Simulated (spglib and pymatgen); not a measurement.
Space group Fd-3m, origin choice 1 (No. 227); a = b = c = 7.501 Å, α = β = γ = 90.00°

```json
[
 {"atom": "Yb", "site": "8a", "symmetry": "-43m", "x": "0.0000", "y": "0.0000", "z": "0.0000"},
 {"atom": "Rh", "site": "16d", "symmetry": ".-3m", "x": "0.6250", "y": "0.6250", "z": "0.6250"}
]
```

Problem. Expand the sites to the full conventional cell.

Solution. 24 atoms, in fractional coordinates:

```tsv
atom	x	y	z
Yb	0.0000	0.0000	0.0000
Yb	0.0000	0.5000	0.5000
Yb	0.2500	0.2500	0.2500
Yb	0.2500	0.7500	0.7500
Yb	0.5000	0.0000	0.5000
Yb	0.5000	0.5000	0.0000
Yb	0.7500	0.2500	0.7500
Yb	0.7500	0.7500	0.2500
Rh	0.1250	0.1250	0.6250
Rh	0.1250	0.3750	0.8750
Rh	0.1250	0.6250	0.1250
Rh	0.1250	0.8750	0.3750
Rh	0.3750	0.1250	0.8750
Rh	0.3750	0.3750	0.6250
Rh	0.3750	0.6250	0.3750
Rh	0.3750	0.8750	0.1250
Rh	0.6250	0.1250	0.1250
Rh	0.6250	0.3750	0.3750
Rh	0.6250	0.6250	0.6250
Rh	0.6250	0.8750	0.8750
Rh	0.8750	0.1250	0.3750
Rh	0.8750	0.3750	0.1250
Rh	0.8750	0.6250	0.8750
Rh	0.8750	0.8750	0.6250
```

The structure is the DFT-relaxed one (GGA, GGA+U or r2SCAN) of Materials Project entry mp-2235. (spglib and pymatgen; tolerance 0.01 Å.)
